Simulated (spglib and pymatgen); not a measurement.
# Sm2InPd2: a form to analyse

The cell below is in an arbitrary setting: basis, origin, orientation and order of atoms are not standard.

```yaml
crystal:
  lattice:
    - [0.00000, -7.79639, 0.00000]
    - [7.79639, -7.79639, 0.00000]
    - [7.79639, 7.79639, 3.78567]
  atoms:
    - { symbol: In, position: [0.45184, 0.87586, 0.74364] }
    - { symbol: In, position: [0.45184, 0.37586, 0.74364] }
    - { symbol: Pd, position: [0.20652, 0.74852, 0.74364] }
    - { symbol: Pd, position: [0.95184, 0.50320, 0.74364] }
    - { symbol: Pd, position: [0.95184, 0.24852, 0.74364] }
    - { symbol: Pd, position: [0.69716, 0.00320, 0.74364] }
    - { symbol: Sm, position: [0.60122, 0.05117, 0.24364] }
    - { symbol: Sm, position: [0.30246, 0.70055, 0.24364] }
    - { symbol: Sm, position: [0.95184, 0.20055, 0.24364] }
    - { symbol: Sm, position: [0.95184, 0.55117, 0.24364] }
```

**Question.** What is the symmetry of this crystal? Give space group, standard cell and sites.

**Answer.** Tetragonal, point group 4/mmm, Pearson symbol tP10; the primitive cell holds 10 atoms. Sites, in one of the equivalent choices of origin:

Space group P4/mbm (No. 127); a = 7.7964 Å, b = 7.7964 Å, c = 3.7857 Å, α = 90.00°, β = 90.00°, γ = 90.00°

```csv
atom,site,symmetry,x,y,z
Sm,4h,m.2m,0.1753,0.3247,0.5000
In,2a,4/m..,0.0000,0.0000,0.0000
Pd,4g,m.2m,0.3727,0.1273,0.0000
```

The structure is the DFT-relaxed one (GGA, GGA+U or r2SCAN) of Materials Project entry mp-20404. (spglib and pymatgen; tolerance 0.01 Å.)
